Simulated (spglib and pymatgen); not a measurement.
Space group Immm (No. 71); a = 4.3733 Å, b = 8.9513 Å, c = 16.2249 Å, α = β = γ = 90.00°

| atom | site | symmetry | x | y | z |
|---|---|---|---|---|---|
| Nd | 4j | mm2 | 0.0000 | 0.5000 | 0.2067 |
| Nd | 4g | m2m | 0.0000 | 0.2599 | 0.0000 |
| Ge | 4i | mm2 | 0.0000 | 0.0000 | 0.4227 |
| Ge | 4j | mm2 | 0.5000 | 0.0000 | 0.0781 |
| Ge | 8l | m.. | 0.0000 | 0.1551 | 0.1993 |
| Ir | 8l | m.. | 0.0000 | 0.2531 | 0.3536 |

Question: Describe the stacking of atomic layers parallel to (110) and the surface mesh of an ideal cut.

Answer: Surface mesh 9.520 Å × 9.520 Å, angle 116.9°, area 80.82 Å². The stacking repeats (up to a lateral shift) every 3.929 Å. Layers (atoms within 0.1 Å grouped), per mesh:

```tsv
layer	height (Å)	atoms	gap to next (Å)
1	0.02	Nd Ir2	0.39
2	0.41	Ge2	0.61
3	1.02	Ge2	0.61
4	1.63	Ge2	0.39
5	2.02	Ir2 Nd	0.96
6	2.99	Ge2 Nd2	0.96
```

The structure is the DFT-relaxed one (GGA, GGA+U or r2SCAN) of Materials Project entry mp-542593. By spglib and pymatgen, symprec 0.01 Å.
